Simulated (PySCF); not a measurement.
Gas-phase reaction: AlHCl2 → AlH + 2 Cl

Energies from PySCF, thermal terms from the rigid-rotor harmonic-oscillator model, ideal gas at 1 bar. † marks an energy on the PBE0/def2-TZVP geometry and frequencies; other levels use their own. CCSD(T) freezes the core. 6-31G* has spherical d functions here. Open shells (unrestricted): Cl (multiplicity 2); the rest are closed-shell singlets. Spin-orbit splitting is ignored; it lowers the true energy and changes the entropy of Cl. B3LYP is the form with VWN-RPA correlation. AlHCl2: computed as isolated molecules; such fragments, hydroxides, amides, oligomers or adducts are transient or little studied in the gas. CCSD(T) isn't extrapolated to the basis-set limit.

```
level                ΔH°(298 K), kJ
-------------------  --------------
B3LYP/6-31G*                    797
B3LYP/def2-TZVP†                817
BLYP/def2-TZVP†                 802
CCSD(T)/def2-SVP†               ___
CCSD(T)/def2-TZVPP†             827
HF/6-31G*                       673
PBE/def2-SVP                    ___
PBE0/def2-TZVP                  852
r2SCAN/def2-TZVP†               ___
LDA/def2-TZVP†                  952
ωB97M-V/def2-TZVP†              ___
```

**Question.** What belongs in the gaps?

**Answer.** 
- CCSD(T)/def2-SVP†, ΔH°(298 K), kJ: 792
- PBE/def2-SVP, ΔH°(298 K), kJ: 858
- r2SCAN/def2-TZVP†, ΔH°(298 K), kJ: 882
- ωB97M-V/def2-TZVP†, ΔH°(298 K), kJ: 856
